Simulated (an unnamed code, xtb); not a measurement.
One start relaxed at several levels (xtb for GFN2-xTB, else the unnamed code in def2-TZVP with def2 ECPs; the unnamed code runs restricted): Y(CH3)3, start shape: pyramidal, angles summing to 284°.

```xyz
13

Y      0.4461     0.9456     0.9953
C     -0.1124     1.6868    -1.5169
H      0.0523     2.7589    -1.6251
H      0.5364     1.1486    -2.2079
H     -1.1534     1.4552    -1.7418
C     -1.8003    -0.4806     1.2988
H     -2.3463    -0.5047     0.3557
H     -1.5479    -1.4979     1.5979
H     -2.4225    -0.0206     2.0664
C      1.9352    -1.1584     0.2684
H      1.8969    -1.2745    -0.8147
H      2.9675    -0.9985     0.5798
H      1.5483    -2.0597     0.7439
```
Charge 0, spin multiplicity 1.

The start has about Cs symmetry, which a relaxation tends to keep; saddle points are then followed down their imaginary modes, and whether a run stops on one can hang on numerical noise. Bonds are judged by distance (1.2 times the sum of covalent radii, 1.32 for bridging hydrogen, 1.5 where pieces are held stiffly; atoms across a flat four-ring of two O, N, S or halogen bridges, and doubly bridged s-block atoms, are not joined).

```csv
level,first stationary point,lowering from it (kcal/mol),final structure,point group,C–Y bonds (Å),C–H bonds (Å),lowest mode (cm⁻¹),"rough cost (core-s, shared machine)"
GFN2-xTB,"first-order saddle, 50i cm⁻¹",0.1,"same bonds, pyramidal, angles summing to 325°",C3v,2.396,1.094 to 1.102,38,-
PBE0-D3(BJ),minimum,0.0,?,C3v,?,?,36,300
```

Problem. Estimate the withheld PBE0-D3(BJ) entries.

Solution. 
- PBE0-D3(BJ), final structure: same bonds, pyramidal, angles summing to 334°
- PBE0-D3(BJ), C–Y bonds (Å): 2.340
- PBE0-D3(BJ), C–H bonds (Å): 1.098 to 1.100
